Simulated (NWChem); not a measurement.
# CH$_{5}$InS$_{2}$; SMILES [CH3][In]([SH])[SH]

```xyz
9

In     0.2743     0.0096    -0.0010
C      2.4250     0.0268     0.0019
H      2.8038    -0.5951    -0.8214
H      2.7918    -0.3810     0.9548
H      2.7891     1.0561    -0.1176
S     -1.0917    -1.9816     0.0008
H     -0.0327    -2.8217    -0.0033
S     -1.0410     2.0281     0.0005
H     -2.2208     1.3692     0.0056
```
Atoms are numbered in this order, from 1.

Program: NWChem. Medium grid unless said otherwise, to which SCAN and Minnesota functionals are sensitive. Geometry: optimised at PBE0/def2-SVP. Not confirmed as a minimum by frequencies. def2 effective core potentials on In; no spin-orbit coupling. Total energies of different functionals are on different scales.

```tsv
level	energy (Ha)	highest occupied level (eV)	orbital gap (eV)	dipole (D)
B3LYP/def2-SVP	-1027.5159	-6.72	5.59	2.35
PBE/def2-SVP	-1027.0087	-5.80	4.13	2.32
BLYP/def2-SVP	-1027.3246	-5.57	4.01	2.20
N12/def2-SVP	-1027.8729	-5.62	4.08	2.38
r2SCAN0/def2-SVP	-1027.3638	-7.24	6.43	2.59
LRC-wPBEh/def2-SVP	-1027.1180	-8.90	9.54	2.57
BHandHLYP/def2-SVP	-1027.3013	___	___	___
```

Q: What belongs in the gaps?

A: 
- BHandHLYP/def2-SVP, highest occupied level (eV): -8.05
- BHandHLYP/def2-SVP, orbital gap (eV): 7.82
- BHandHLYP/def2-SVP, dipole (D): 2.50
